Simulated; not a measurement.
# Se on Ir(111): change of the work function

Aim: the work function of Ir(111) at several coverages of Se (fcc site), and the dipole that each adsorbate carries.

Program: an electronic-structure code. Level of theory: plane-wave DFT, PBE, built-in PAW. Results are calculated unless marked as measured.

**1. Set-up**

The cell holds 4 atoms: 4 Ir. Its edges and angles: a = 2.715 Å, b = 2.715 Å, c = 24.651 Å, α = 90.0°, β = 90.0°, γ = 60.0°. Vacuum lies along c.

**2. The clean slab**

The bare slab comes first, as the zero from which every change is counted. The two lowest layers are held at bulk places and the upper ones relax. The dipole correction removes the false field that a one-sided slab makes across the periodic vacuum, so each face gets a flat vacuum level of its own.

File input.yaml:

```yaml
crystal:
  lattice:
    - [2.7152900398, 0.0, 0.0]
    - [1.3576450199, 2.3515101531, 0.0]
    - [0.0, 0.0, 24.6510751011]
  atoms:
    - { symbol: Ir, position: [0.0, 0.0, 0.3650956383] }
    - { symbol: Ir, position: [0.3333333333, 0.3333333333, 0.4550318794] }
    - { symbol: Ir, position: [0.6666666667, 0.6666666667, 0.5449681206] }
    - { symbol: Ir, position: [0.0, 0.0, 0.6349043617] }
kpoints:
  mp_grid: { grid: [12, 12, 1] }
hamiltonian:
  xc: pbe
scf:
  occupations: { method: fermi_dirac, width: 0.1 }
  convergence: { dr2_threshold: 1.0e-08 }
efield:
  axis: 3
  dipole_correction: true
  ramp_position: 0.97
  ramp_width: 0.06
relax:
  f_tol: 0.02
  max_steps: 60
  constraints: [{ sites: [0, 1] }]
output:
  write_potential: true
  write_density: true
  volumetric_format: npy
```

The run is started by

```console
$ dft run input.yaml --threads 4 --pin off --max-ram 6144MiB --backend cpu --events-out ev --progress --plain --runs-dir out
```

Numbers of over 12 decimals in the logs are rounded to 6 here.

Log:

```text
Engine: dft, x86_64-unknown-linux-gnu
Pseudopotentials: kind: paw
Pseudopotential: Ir, paw, valence charge 17, recommended cutoff 420 eV (normal), Ir.paw
Functional definition: PBE
  parameter kappa = 0.804
  parameter beta = 0.066725
  exchange = pbe_x(kappa = kappa, mu = beta*pi^2/3)
  correlation = pbe_c(beta = beta)
Crystal: 4 atoms, lattice volume = 157.398 Å³
Basis set: ecut = 420 eV, 3101 PW (Γ), exchange–correlation on 40×40×360 points (8 copies of the dense FFT grid, shifted against one another)
Bands: 41, of which v1, the nominal top of the filled ones, is band 34 counted from 1 (33 counted from 0)
Symmetry: 6 space group operations
k-points: 19 of 144 (time reversal used)
Non-local potential: Ir, projectors of the file, l = 0: 3, l = 1: 2, l = 2: 2, l = 3: 1
PAW form: soft (Blöchl's): semilocal exchange-correlation on the pseudo side does not see the compensation charge
PAW one-centre angular grid: Ir, 590 points (default); XC on 64 Gauss nodes
Initial density: superposition of atomic densities (neutral atoms: chi_scale 0, normalization atom), corrected by the library's trained network
Initial wavefunctions: pseudopotential atomic-orbital guess
Functional: x = pbe(κ = 0.804, μ = 0.219515), c = pbe(β = 0.066725)
SCF iter   1: F=—  HF=-47739.534662 eV  |F-HF|=—  |Δ(HF+E_count)|=         —  Δρ=6.19e-3  dr2=3.30e-1  ethr=1.77e-3  p=0.000 e·Å  D=2.60e-13 V/Å  ΔV_dip=-0.00 eV  dr2_dipole=3.63e-7  V_vac-E_F(+/−)=5.19/5.19 eV  ⟨swp⟩=7.8  Hψ=3557  notcnv=0  defer=2
efield: sawtooth ramp at fractional position 0.9700 (set: `efield.ramp_position`, or a place that a band, a saddle search or an elastic batch's reference lends), width 0.0600; the density the first Hamiltonian is built on has a dipole p = 0.000 e·Å; the dipole correction subtracts the counter field D = 2.60e-13 V/Å, which shifts the + side's vacuum level by -0.00 eV against the − side's; the planar-averaged density in the ramp window peaks in size at 1.1e-5 e/Å³
preconditioner: auto → LDOS  [metal: Δε(μ)=0.097 eV  Ē_g=6.266 eV  σ=0.100 eV  W_gap=0.23  n_scr=18 (ndim 8)  ℏωp=17.8 eV  f_vac=0.579  D(μ)=3.93/eV (n_scr^D=16)  β→1.0]
SCF iter   2: F=—  HF=-47739.532901 eV  |F-HF|=—  |Δ(HF+E_count)|=   1.76e-3  Δρ=2.42e-3  dr2=2.91e-2  ethr=4.85e-4  p=-0.000 e·Å  D=-4.09e-5 V/Å  ΔV_dip=0.00 eV  dr2_dipole=6.08e-7  V_vac-E_F(+/−)=5.47/5.47 eV  ⟨swp⟩=1.8  Hψ=981  notcnv=0  defer=3
SCF iter   3: F=—  HF=-47739.530411 eV  |F-HF|=—  |Δ(HF+E_count)|=   2.49e-3  Δρ=5.42e-4  dr2=4.60e-4  ethr=4.28e-5  p=-0.000 e·Å  D=-3.23e-6 V/Å  ΔV_dip=0.00 eV  dr2_dipole=1.65e-8  V_vac-E_F(+/−)=5.48/5.48 eV  ⟨swp⟩=1.8  Hψ=1050  notcnv=0  defer=3
SCF iter   4: F=—  HF=-47739.530406 eV  |F-HF|=—  |Δ(HF+E_count)|=   5.08e-6  Δρ=1.07e-4  dr2=1.71e-5  ethr=6.77e-7  p=-0.000 e·Å  D=-2.54e-6 V/Å  ΔV_dip=0.00 eV  dr2_dipole=5.92e-10  V_vac-E_F(+/−)=5.49/5.48 eV  ⟨swp⟩=2.5  Hψ=1492  notcnv=0  defer=3
SCF iter   5: F=—  HF=-47739.530411 eV  |F-HF|=—  |Δ(HF+E_count)|=   5.01e-6  Δρ=3.97e-5  dr2=2.39e-6  ethr=2.51e-8  p=-0.000 e·Å  D=-6.68e-7 V/Å  ΔV_dip=0.00 eV  dr2_dipole=1.89e-10  V_vac-E_F(+/−)=5.49/5.49 eV  ⟨swp⟩=3.4  Hψ=1824  notcnv=0  defer=3
SCF iter   6: F=—  HF=-47739.530404 eV  |F-HF|=—  |Δ(HF+E_count)|=   6.66e-6  Δρ=1.68e-5  dr2=6.19e-7  ethr=3.51e-9  p=-0.000 e·Å  D=-9.83e-7 V/Å  ΔV_dip=0.00 eV  dr2_dipole=6.66e-11  V_vac-E_F(+/−)=5.49/5.49 eV  ⟨swp⟩=2.4  Hψ=1312  notcnv=0  defer=3
SCF iter   7: F=—  HF=-47739.530405 eV  |F-HF|=—  |Δ(HF+E_count)|=   3.16e-7  Δρ=3.99e-6  dr2=5.27e-8  ethr=9.10e-10  p=-0.000 e·Å  D=-2.22e-7 V/Å  ΔV_dip=0.00 eV  dr2_dipole=5.13e-12  V_vac-E_F(+/−)=5.49/5.49 eV  ⟨swp⟩=2.8  Hψ=1526  notcnv=0  defer=3
SCF iter   8: F=-47739.530405 eV  HF=-47739.530405 eV  |F-HF|=7.57e-9  |Δ(HF+E_count)|=   1.76e-8  Δρ=1.09e-6  dr2=3.19e-9  ethr=1.47e-11  p=-0.000 e·Å  D=-4.26e-8 V/Å  ΔV_dip=0.00 eV  dr2_dipole=2.60e-13  V_vac-E_F(+/−)=5.49/5.49 eV  ⟨swp⟩=11.1  Hψ=6018  notcnv=0
SCF 1 converged in 8 iterations: F = -47739.530405 eV  dr2 = 3.19e-9
  greatest PAW one-centre occupation: 1.000 electrons in one spin orbital (limit 2), on the Ir atom at site 1 (counted from 0), in its partial waves of l = 0
relax step   1: F+E_penalty+E_count = -47739.53040454 eV  Δ(F+E_penalty+E_count) = +0.000e0 eV  max|allowed force component| = 1.352e-1 eV/Å  Δτ_max = 0.0000 Å  (8 SCF iters, accepted)
Initial density: handed on by an earlier stage of this run
Initial wavefunctions: those handed on with the density
iter 1 solved again at ethr=1.27e-4 eV; its pass at ethr=3.10e-3 eV (dr2=8.61e-2 eV) is discarded
SCF iter   1: F=—  HF=-47739.531022 eV  |F-HF|=—  |Δ(HF+E_count)|=         —  Δρ=2.46e-3  dr2=7.87e-2  ethr=1.27e-4  p=-0.000 e·Å  D=-3.42e-7 V/Å  ΔV_dip=0.00 eV  dr2_dipole=3.17e-2  V_vac-E_F(+/−)=5.48/5.48 eV  ⟨swp⟩=1.9  Hψ=2300  notcnv=0  defer=5
efield: sawtooth ramp at fractional position 0.9700 (set: `efield.ramp_position`, or a place that a band, a saddle search or an elastic batch's reference lends), width 0.0600; the density the first Hamiltonian is built on has a dipole p = -0.000 e·Å; the dipole correction subtracts the counter field D = -3.42e-7 V/Å, which shifts the + side's vacuum level by +0.00 eV against the − side's; the planar-averaged density in the ramp window peaks in size at 2.8e-6 e/Å³
preconditioner: auto → LDOS  [metal: Δε(μ)=0.080 eV  Ē_g=6.312 eV  σ=0.100 eV  W_gap=0.19  n_scr=18 (ndim 8)  ℏωp=17.8 eV  f_vac=0.582  D(μ)=3.84/eV (n_scr^D=16)  β→1.0]
SCF iter   2: F=—  HF=-47739.530289 eV  |F-HF|=—  |Δ(HF+E_count)|=   7.33e-4  Δρ=1.06e-3  dr2=4.86e-3  ethr=1.16e-4  p=0.002 e·Å  D=2.34e-3 V/Å  ΔV_dip=-0.06 eV  dr2_dipole=1.15e-3  V_vac-E_F(+/−)=5.44/5.50 eV  ⟨swp⟩=2.0  Hψ=965  notcnv=0  defer=5
SCF iter   3: F=—  HF=-47739.529489 eV  |F-HF|=—  |Δ(HF+E_count)|=   8.00e-4  Δρ=4.91e-4  dr2=1.58e-3  ethr=7.15e-6  p=0.000 e·Å  D=5.10e-4 V/Å  ΔV_dip=-0.01 eV  dr2_dipole=1.15e-5  V_vac-E_F(+/−)=5.48/5.49 eV  ⟨swp⟩=3.0  Hψ=1497  notcnv=0  defer=5
SCF iter   4: F=—  HF=-47739.529178 eV  |F-HF|=—  |Δ(HF+E_count)|=   3.11e-4  Δρ=7.80e-5  dr2=1.08e-5  ethr=2.32e-6  p=0.001 e·Å  D=9.35e-4 V/Å  ΔV_dip=-0.02 eV  dr2_dipole=1.05e-6  V_vac-E_F(+/−)=5.47/5.49 eV  ⟨swp⟩=2.2  Hψ=1153  notcnv=0  defer=5
SCF iter   5: F=—  HF=-47739.529176 eV  |F-HF|=—  |Δ(HF+E_count)|=   1.29e-6  Δρ=3.71e-5  dr2=3.99e-6  ethr=1.59e-8  p=0.001 e·Å  D=8.37e-4 V/Å  ΔV_dip=-0.02 eV  dr2_dipole=1.40e-8  V_vac-E_F(+/−)=5.47/5.50 eV  ⟨swp⟩=2.9  Hψ=1583  notcnv=0  defer=5
SCF iter   6: F=—  HF=-47739.529168 eV  |F-HF|=—  |Δ(HF+E_count)|=   8.20e-6  Δρ=9.86e-6  dr2=2.11e-7  ethr=5.87e-9  p=0.001 e·Å  D=7.52e-4 V/Å  ΔV_dip=-0.02 eV  dr2_dipole=6.09e-9  V_vac-E_F(+/−)=5.48/5.49 eV  ⟨swp⟩=2.2  Hψ=1200  notcnv=0  defer=5
SCF iter   7: F=—  HF=-47739.529168 eV  |F-HF|=—  |Δ(HF+E_count)|=   2.30e-7  Δρ=4.00e-6  dr2=3.20e-8  ethr=3.11e-10  p=0.001 e·Å  D=7.22e-4 V/Å  ΔV_dip=-0.02 eV  dr2_dipole=6.77e-9  V_vac-E_F(+/−)=5.48/5.49 eV  ⟨swp⟩=3.1  Hψ=1431  notcnv=0  defer=5
SCF iter   8: F=-47739.529169 eV  HF=-47739.529169 eV  |F-HF|=8.52e-9  |Δ(HF+E_count)|=   8.39e-8  Δρ=1.07e-6  dr2=2.70e-9  ethr=1.47e-11  p=0.001 e·Å  D=7.05e-4 V/Å  ΔV_dip=-0.02 eV  dr2_dipole=2.91e-10  V_vac-E_F(+/−)=5.48/5.49 eV  ⟨swp⟩=11.2  Hψ=5976  notcnv=0
SCF 2 converged in 8 iterations: F = -47739.529169 eV  dr2 = 2.70e-9
  greatest PAW one-centre occupation: 1.000 electrons in one spin orbital (limit 2), on the Ir atom at site 2 (counted from 0), in its partial waves of l = 0
relax step   2: F+E_penalty+E_count = -47739.52916854 eV  Δ(F+E_penalty+E_count) = +1.236e-3 eV  max|allowed force component| = 2.063e-1 eV/Å  Δτ_max = 0.0402 Å  (8 SCF iters, rejected (line search))
SCF iter   1: F=—  HF=-47739.532177 eV  |F-HF|=—  |Δ(HF+E_count)|=         —  Δρ=1.53e-3  dr2=2.86e-2  ethr=4.36e-4  p=0.001 e·Å  D=7.05e-4 V/Å  ΔV_dip=-0.02 eV  dr2_dipole=1.13e-2  V_vac-E_F(+/−)=5.48/5.50 eV  ⟨swp⟩=2.7  Hψ=1390  notcnv=0  defer=5
efield: sawtooth ramp at fractional position 0.9700 (set: `efield.ramp_position`, or a place that a band, a saddle search or an elastic batch's reference lends), width 0.0600; the density the first Hamiltonian is built on has a dipole p = 0.001 e·Å; the dipole correction subtracts the counter field D = 7.05e-4 V/Å, which shifts the + side's vacuum level by -0.02 eV against the − side's; the planar-averaged density in the ramp window peaks in size at 2.3e-6 e/Å³
preconditioner: auto → LDOS  [metal: Δε(μ)=0.082 eV  Ē_g=6.284 eV  σ=0.100 eV  W_gap=0.20  n_scr=18 (ndim 8)  ℏωp=17.8 eV  f_vac=0.581  D(μ)=3.88/eV (n_scr^D=16)  β→1.0]
SCF iter   2: F=—  HF=-47739.531733 eV  |F-HF|=—  |Δ(HF+E_count)|=   4.44e-4  Δρ=6.52e-4  dr2=1.43e-3  ethr=4.20e-5  p=-0.000 e·Å  D=-4.32e-4 V/Å  ΔV_dip=0.01 eV  dr2_dipole=2.25e-4  V_vac-E_F(+/−)=5.50/5.49 eV  ⟨swp⟩=2.1  Hψ=1154  notcnv=0  defer=5
SCF iter   3: F=—  HF=-47739.531486 eV  |F-HF|=—  |Δ(HF+E_count)|=   2.47e-4  Δρ=3.15e-4  dr2=6.21e-4  ethr=2.10e-6  p=0.000 e·Å  D=4.60e-4 V/Å  ΔV_dip=-0.01 eV  dr2_dipole=3.40e-6  V_vac-E_F(+/−)=5.48/5.49 eV  ⟨swp⟩=2.9  Hψ=1511  notcnv=0  defer=5
SCF iter   4: F=—  HF=-47739.531360 eV  |F-HF|=—  |Δ(HF+E_count)|=   1.25e-4  Δρ=4.39e-5  dr2=3.31e-6  ethr=9.13e-7  p=0.000 e·Å  D=1.92e-4 V/Å  ΔV_dip=-0.00 eV  dr2_dipole=7.76e-8  V_vac-E_F(+/−)=5.49/5.49 eV  ⟨swp⟩=2.1  Hψ=1153  notcnv=0  defer=5
SCF iter   5: F=—  HF=-47739.531341 eV  |F-HF|=—  |Δ(HF+E_count)|=   1.94e-5  Δρ=2.02e-5  dr2=1.03e-6  ethr=4.87e-9  p=0.000 e·Å  D=2.40e-4 V/Å  ΔV_dip=-0.01 eV  dr2_dipole=6.32e-9  V_vac-E_F(+/−)=5.49/5.49 eV  ⟨swp⟩=3.1  Hψ=1636  notcnv=0  defer=5
SCF iter   6: F=—  HF=-47739.531341 eV  |F-HF|=—  |Δ(HF+E_count)|=   3.79e-7  Δρ=8.03e-6  dr2=1.31e-7  ethr=1.52e-9  p=0.000 e·Å  D=2.78e-4 V/Å  ΔV_dip=-0.01 eV  dr2_dipole=2.81e-9  V_vac-E_F(+/−)=5.49/5.49 eV  ⟨swp⟩=2.2  Hψ=1171  notcnv=0  defer=5
SCF iter   7: F=—  HF=-47739.531342 eV  |F-HF|=—  |Δ(HF+E_count)|=   1.54e-7  Δρ=2.33e-6  dr2=1.11e-8  ethr=1.93e-10  p=0.000 e·Å  D=2.91e-4 V/Å  ΔV_dip=-0.01 eV  dr2_dipole=3.45e-9  V_vac-E_F(+/−)=5.49/5.49 eV  ⟨swp⟩=2.3  Hψ=1198  notcnv=0  defer=5
SCF iter   8: F=-47739.531342 eV  HF=-47739.531342 eV  |F-HF|=4.82e-9  |Δ(HF+E_count)|=   3.00e-8  Δρ=5.89e-7  dr2=7.08e-10  ethr=1.47e-11  p=0.000 e·Å  D=2.99e-4 V/Å  ΔV_dip=-0.01 eV  dr2_dipole=3.67e-11  V_vac-E_F(+/−)=5.49/5.49 eV  ⟨swp⟩=10.5  Hψ=5643  notcnv=0
SCF 3 converged in 8 iterations: F = -47739.531342 eV  dr2 = 7.08e-10
relax step   3: F+E_penalty+E_count = -47739.53134163 eV  Δ(F+E_penalty+E_count) = -9.371e-4 eV  max|allowed force component| = 2.789e-3 eV/Å  Δτ_max = 0.0158 Å  (8 SCF iters, accepted)
NSCF: frozen V_eff on 19 k-points
the band table was solved once a step of the walk had ended and its energy, with any forces and stress, was formed, with the checks that follow a solve (3881 applications of the Hamiltonian). They found nothing against the state; the energy, forces and stress were not computed again (output.eigenvalues in the input reference)
WARN: The output density's exchange-correlation potential varies sharply where the density is thin. Do not read a vacuum level from v_tot or v_xc, or from such a field of the output density. On a cell that repeats whose density bears no net charge and no dipole along the vacuum's axis use v_es (v_loc + v_h of the components); under efield.dipole_correction with no amplitude use v_es + v_field, which holds any externa [...]
SCF converged after 8 iterations
Free energy (F): -47739.531342 eV
Harris-Foulkes:  -47739.531342 eV  (|F-HF|=4.82e-9)
Internal energy: -47739.398849 eV  (E = F + TS)
E sigma→0 (E₀):  -47739.465095 eV
Entropy (-TS):   -0.132493 eV (-33.123 meV/atom)
Fermi energy:    5.735751 eV
Dipole field:    D = 0.000308 V/Å  (p = 0.000268 e·Å, saw-weighted, corrected)
Work function:   Φ+ = 5.4864 eV   Φ− = 5.4940 eV
Levels:          The Fermi level and band energies are counted from a zero that moves with the ramp; work functions are not
--- Per-component energies (eV) ---
  E_band       = -1671.576539
  E_kinetic    = 2486.113090
  E_local      = -117421.112813  (includes V_loc(G=0)·N_el)
  E_nonlocal   = 291.629511
  E_hartree    = 57547.560064
  E_xc         = -1068.589999
  E_vxc        = -1195.849487  (∫ρ·V_xc dr)
  E_paw        = -36893.549535  (= ΣΔE_a)
  E_vpaw       = -927.471881  (= ΣTr[D̂ρ^β])
  E_aug_tail   = 0.000219  (compensation charges beyond the density's cutoff)
  E_efield     = 0.000000  (sawtooth field / dipole correction)
  E_vefield    = 0.000096  (∫n·V_field dr)
  E_ewald      = 47318.550614
  E_smearing   = -0.132493  (= −TS)
  E_closure    = -0.000000  (closes the sum)
  Σ components = -47739.531342   (vs F -47739.531342, Δ=0.00e0)
--- Forces (eV/Å), atoms counted from 1 ---
  atom   1  Ir     0.00000000    -0.00000000     0.12831674
  atom   2  Ir     0.00000000    -0.00000000    -0.13090788
  atom   3  Ir    -0.00000000     0.00000000    -0.00020097
  atom   4  Ir     0.00000000     0.00000000     0.00278890
  max |Σ_I F_I| component: 3.21e-6 eV/Å
--- Band table (eV; the first three rows and the last of 19) ---
  k-point 0: bands = [... 30 lower, 2.8245, 4.5654, 4.5654, 4.9154, 4.9154, 5.0203, 5.8533, 5.8533, ... 3 higher]
  k-point 1: bands = [... 30 lower, 3.0292, 4.3234, 4.3914, 4.3950, 4.8764, 4.9658, 5.3069, 5.8533, ... 3 higher]
  k-point 2: bands = [... 30 lower, 3.6025, 3.6292, 3.8672, 4.2957, 4.5009, 4.9807, 5.8191, 5.8473, ... 3 higher]
  k-point 18: bands = [... 30 lower, 4.4076, 4.4245, 5.5716, 6.0441, 6.1830, 6.1849, 11.3203, 11.4245, ... 3 higher]
--- Relaxed structure (3 steps of the walk, 2 accepted, 0 SCFs on fresh bases) ---
  F+E_penalty+E_count = -47739.53134163 eV   max|allowed force component| = 2.789e-3 eV/Å
  atoms:
    - { symbol: Ir, position: [0.0, 0.0, 0.365096] }
    - { symbol: Ir, position: [0.333333, 0.333333, 0.4550318794] }
    - { symbol: Ir, position: [0.666667, 0.666667, 0.544863] }
    - { symbol: Ir, position: [-7.456010270164227e-19, 0, 0.634264] }
```

Run time: 11 s. Hardware: 4 threads of Intel Xeon Platinum 8375C at 2.90GHz (Ice Lake), shared host; peak memory 0.56 GiB; 37 s of CPU time.

Relaxation path:

| step | energy less that of the first step (eV) | largest force component (eV/Å) |
| --- | --- | --- |
| 1 | 0.0000 | 0.1352 |
| 2 | 0.0012 | 0.2063 |
| 3 | -0.0009 | 0.0028 |

Relaxation step 2 was tried and not accepted.

Forces are held to the 6 operations that the run works with; a distortion that breaks them can't arise in this run.

The atoms that moved most (Å):

| atom | dx | dy | dz | length |
| --- | --- | --- | --- | --- |
| Ir4 | 0.000 | 0.000 | -0.016 | 0.016 |

The relaxed structure:

```cif
data_structure
_symmetry_space_group_name_H-M 'P 1'
_symmetry_Int_Tables_number 1
_cell_length_a 2.7153
_cell_length_b 2.7153
_cell_length_c 24.6511
_cell_angle_alpha 90.000
_cell_angle_beta 90.000
_cell_angle_gamma 60.000
_cell_volume 157.40
loop_
_atom_site_label
_atom_site_type_symbol
_atom_site_fract_x
_atom_site_fract_y
_atom_site_fract_z
_atom_site_occupancy
Ir1 Ir 0.00000 0.00000 0.36510 1
Ir2 Ir 0.33333 0.33333 0.45503 1
Ir3 Ir 0.66667 0.66667 0.54486 1
Ir4 Ir 0.00000 0.00000 0.63426 1
```

This step gave:

* energy at zero smearing: -47739.4651 eV
* work function, upper face: 5.486 eV
* dipole along the normal: 2.68e-4 e·Å

Running mean over 2.217 Å of the planar mean; the ramp of the sawtooth is left out. Table of electron's electrostatic potential energy less the Fermi level by z:

| z (Å) | electron's electrostatic potential energy less the Fermi level (eV) |
| --- | --- |
| 4 | 5.49 |
| 5 | 5.49 |
| 6 | 5.42 |
| 7 | 4.28 |
| 8 | -5.49 |
| 9 | -12.7 |
| 10 | -13.3 |
| 11 | -13.5 |
| 12 | -13.6 |
| 13 | -13.6 |
| 14 | -13.6 |
| 15 | -13.3 |
| 16 | -11.7 |
| 17 | -0.753 |
| 18 | 5.04 |
| 19 | 5.46 |
| 20 | 5.48 |
| 21 | 5.49 |

The relaxation took 3 steps and lowered the energy by 9.4e-4 eV; the largest force on the free atoms ends at 0.0028 eV/Å.

The work function of the upper face is 5.49 eV.

(Continued in part 2 of 3.)

[Logs are printed without paths, hosts, clocks, repeated set-up lines and the standing remarks that a program may print on its own settings, such as how far it seeks lower states.]

[Hosts, paths, dates, database ids (printed as entryN), source tags and the programs' standing remarks are cut or masked in the printed files.]

[Maps of the electrostatic potential energy from the program leave out the sawtooth potential of an applied field or a dipole correction, so their vacuum need not be flat; planar profiles and work functions include it.]
